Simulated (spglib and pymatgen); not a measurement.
Space group C2/m (No. 12); a = 21.1474 Å, b = 4.1255 Å, c = 12.2032 Å, α = γ = 90.00°, β = 113.96°

| atom | site | symmetry | x | y | z |
|---|---|---|---|---|---|
| Bi | 4i | m | 0.4109 | 0.5000 | 0.0373 |
| Bi | 4i | m | 0.3273 | 0.0000 | 0.2627 |
| Bi | 4i | m | 0.1516 | 0.0000 | 0.4146 |
| Se | 4i | m | 0.4144 | 0.0000 | 0.5080 |
| Se | 4i | m | 0.1865 | 0.5000 | 0.0184 |
| Se | 4i | m | 0.0770 | 0.0000 | 0.7270 |
| Se | 4i | m | 0.2535 | 0.0000 | 0.6426 |
| Br | 4i | m | 0.0433 | 0.5000 | 0.1654 |

Question: Do the factor-group analysis of the Γ-point phonons.

Answer: Point group 2/m, 16 atoms in the primitive cell, 48 modes. Γ = 16Ag + 8Bg + 8Au + 16Bu. Acoustic: Au + 2Bu. IR active: 7Au + 14Bu. Raman active: 16Ag + 8Bg. Silent: none. (Labels as in phonopy's character tables, standard setting.)

The structure is the DFT-relaxed one (GGA, GGA+U or r2SCAN) of Materials Project entry mp-29857. Analysis: spglib and pymatgen, 0.01 Å.
